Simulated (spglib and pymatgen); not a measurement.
**K(NiS)2 in I4/mmm**

Space group I4/mmm (No. 139); a = 3.8158 Å, b = 3.8158 Å, c = 12.5210 Å, α = 90.00°, β = 90.00°, γ = 90.00°

```json
[
 {"atom": "K", "site": "2a", "symmetry": "4/mmm", "x": "0.0000", "y": "0.0000", "z": "0.0000"},
 {"atom": "Ni", "site": "4d", "symmetry": "-4m2", "x": "0.0000", "y": "0.5000", "z": "0.2500"},
 {"atom": "S", "site": "4e", "symmetry": "4mm", "x": "0.0000", "y": "0.0000", "z": "0.3465"}
]
```

**Question.** Expand the sites to the full conventional cell.

**Answer.** 10 atoms, in fractional coordinates:

| atom | x | y | z |
|---|---|---|---|
| K | 0.0000 | 0.0000 | 0.0000 |
| K | 0.5000 | 0.5000 | 0.5000 |
| Ni | 0.0000 | 0.5000 | 0.2500 |
| Ni | 0.0000 | 0.5000 | 0.7500 |
| Ni | 0.5000 | 0.0000 | 0.2500 |
| Ni | 0.5000 | 0.0000 | 0.7500 |
| S | 0.0000 | 0.0000 | 0.3465 |
| S | 0.0000 | 0.0000 | 0.6535 |
| S | 0.5000 | 0.5000 | 0.1535 |
| S | 0.5000 | 0.5000 | 0.8465 |

Coordinates from mp-558518 of the Materials Project (computed, not measured). (spglib and pymatgen; tolerance 0.01 Å.)
